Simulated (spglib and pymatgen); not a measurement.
TlAgTe2 structure problem

```
CELL_PARAMETERS angstrom
     -1.78459     1.78459     9.50518
      1.78459    -1.78459     9.50518
      1.78459     1.78459    -9.50518
ATOMIC_POSITIONS crystal
  Tl 0.00000 0.00000 0.00000
  Ag 0.75000 0.25000 0.50000
  Te 0.36527 0.36527 0.00000
  Te 0.63473 0.63473 0.00000
```

### Question
Give the reciprocal lattice vectors (with 2π) and the volume of the Brillouin zone.

### Answer
rows in 1/Å:
```
0.0000  1.7604  0.3305
1.7604  0.0000  0.3305
1.7604  1.7604  0.0000
```

Zone volume 2.049 Å⁻³.

### Question
Reduce the Γ-centred 18×18×18 Monkhorst–Pack mesh by symmetry and time reversal: how many points are left?

### Answer
480 of 5832.

### Question
Give a standard band path and its points in this reciprocal basis.

### Answer
One answer among several that fit: the path of Hinuma et al. (seekpath, lattice type tI2): Γ–X, X–P, P–N, N–Γ, Γ–M, M–S, S_0–Γ, X–R, G–M.

| point | k1 | k2 | k3 |
|---|---|---|---|
| Γ | 0.0000 | 0.0000 | 0.0000 |
| X | 0.0000 | 0.0000 | 0.5000 |
| P | 0.2500 | 0.2500 | 0.2500 |
| N | 0.0000 | 0.5000 | 0.0000 |
| M | 0.5000 | 0.5000 | -0.5000 |
| S | 0.2588 | 0.7412 | -0.2588 |
| S_0 | -0.2588 | 0.2588 | 0.2588 |
| R | -0.0176 | 0.0176 | 0.5000 |
| G | 0.5000 | 0.5000 | -0.0176 |

Coordinates from mp-10006 of the Materials Project (computed, not measured). (spglib and pymatgen; tolerance 0.01 Å.)
